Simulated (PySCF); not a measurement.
Gas-phase reaction: Al2H6 + AlCl3 = 3 AlCl + 6 H

Computed with PySCF and rigid-rotor harmonic-oscillator thermochemistry at 1 bar. † marks an energy on the PBE0/def2-TZVP geometry and frequencies; other levels use their own. 6-31G* has spherical d functions here. Open shells (unrestricted): H (multiplicity 2); the rest are closed-shell singlets. B3LYP is the form with VWN-RPA correlation. Al2H6: computed as isolated molecules; such fragments, hydroxides, amides, oligomers or adducts are transient or little studied in the gas.

BLYP/def2-TZVP† gives ΔH°(298 K) = 1534 kJ.

Question: What do B3LYP/6-31G*, LDA/def2-TZVP†, HF/6-31G* give?

Answer: B3LYP/6-31G*: 1571 kJ; LDA/def2-TZVP†: 1736 kJ; HF/6-31G*: 1255 kJ. For scale, ΔH°(298 K) is 1534 kJ at this level, 1593 kJ at ωB97M-V/def2-TZVP†, and runs from 1255 to 1736 kJ over the 19 levels computed.
